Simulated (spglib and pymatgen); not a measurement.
```cif
data_In8Ni4Tb4
_chemical_formula_sum 'Tb4 In8 Ni4'
_space_group_name_H-M_alt 'Cmcm'
_space_group_IT_number 63
_space_group_name_Hall '-C 2c 2'
_cell_length_a 4.33747
_cell_length_b 10.43266
_cell_length_c 7.29382
_cell_angle_alpha 90.000
_cell_angle_beta 90.000
_cell_angle_gamma 90.000
loop_
_atom_site_label
_atom_site_type_symbol
_atom_site_symmetry_multiplicity
_atom_site_Wyckoff_symbol
_atom_site_fract_x
_atom_site_fract_y
_atom_site_fract_z
_atom_site_occupancy
Tb1 Tb 4 c 0.00000 0.43137 0.25000 1
In1 In 8 f 0.00000 0.14417 0.04990 1
Ni1 Ni 4 c 0.00000 0.71212 0.25000 1
```

### Question
Describe the stacking of atomic layers parallel to (010) and the surface mesh of an ideal cut.

### Answer
Surface mesh 4.337 Å × 7.294 Å, angle 90.0°, area 31.64 Å². The stacking repeats (up to a lateral shift) every 5.216 Å. Layers (atoms within 0.1 Å grouped), per mesh:

```tsv
layer	height (Å)	atoms	gap to next (Å)
1	0.00	Tb	0.79
2	0.79	In2	0.71
3	1.50	Ni	0.79
4	2.29	Ni	0.71
5	3.00	In2	0.79
6	3.78	Tb	1.43
```

Structure: Materials Project mp-672325, relaxed with DFT. (spglib and pymatgen; tolerance 0.01 Å.)
